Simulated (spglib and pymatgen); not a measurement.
This cell was written in a non-standard basis with a shifted origin.

```
LaRh2
1.0
   -6.09832    -6.65888     2.53164
  -10.97476    -7.43881     0.31236
   -2.68851    -4.15985    -5.83899
La Rh
4 8
Direct
  0.14569   0.35647   0.37035
  0.14569   0.60647   0.37035
  0.14569   0.10647   0.87035
  0.14569   0.85647   0.87035
  0.14569   0.98147   0.37035
  0.64569   0.98147   0.87035
  0.64569   0.23147   0.12035
  0.14569   0.48147   0.87035
  0.64569   0.48147   0.37035
  0.64569   0.73147   0.62035
  0.14569   0.23147   0.12035
  0.14569   0.73147   0.62035
```

What is the symmetry of this crystal? Give space group, standard cell and sites.

Cubic, point group m-3m, Pearson symbol cF24, cubic Laves (MgCu2 type) structure; the primitive cell holds 6 atoms. Sites, in one of the equivalent choices of origin:

Space group Fd-3m, origin choice 1 (No. 227); a = 7.657 Å, b = 7.657 Å, c = 7.657 Å, α = 90.00°, β = 90.00°, γ = 90.00°

| atom | site | symmetry | x | y | z |
|---|---|---|---|---|---|
| La | 8b | -43m | 0.5000 | 0.5000 | 0.5000 |
| Rh | 16c | .-3m | 0.1250 | 0.1250 | 0.1250 |

Coordinates from mp-1702 of the Materials Project (computed, not measured). (spglib and pymatgen; tolerance 0.01 Å.)
